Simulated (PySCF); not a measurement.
Gas-phase reaction: 2 B(CH3)3 ⇌ 2 BH3 + 3 C2H4

Method: PySCF energies plus ideal-gas RRHO corrections (1 bar). † marks an energy on the PBE0/def2-TZVP geometry and frequencies; other levels use their own. CCSD(T) freezes the core. All species are closed-shell singlets. B3LYP is the form with VWN-RPA correlation. Methyl groups turn as free rotors in B(CH3)3. CCSD(T) isn't extrapolated to the basis-set limit. The harmonic model lacks anharmonicity and excited electronic states, which grow with temperature; levels with a mode under 35 cm⁻¹ are left out.

```
level               ΔE electronic, kJ  ΔH°(298 K), kJ  ΔS°(298 K), J/K  ΔG°(800 K), kJ
------------------  -----------------  --------------  ---------------  --------------
B3LYP/def2-TZVP†                  582             547              398             228
CCSD(T)/def2-SVP†                 617             582              398             263
HF/def2-TZVP†                     519             484              398             164
PBE/def2-SVP                      694             660              399             340
PBE/def2-TZVP†                    657             622              398             302
PBE0/def2-TZVP                    680             645              398             325
r2SCAN/def2-TZVP†                 677             642              398             322
ωB97M-V/def2-TZVP†                649             614              398             295
```
ΔH° is lowest at HF/def2-TZVP† and highest at PBE/def2-SVP. No reference value is set beside these.
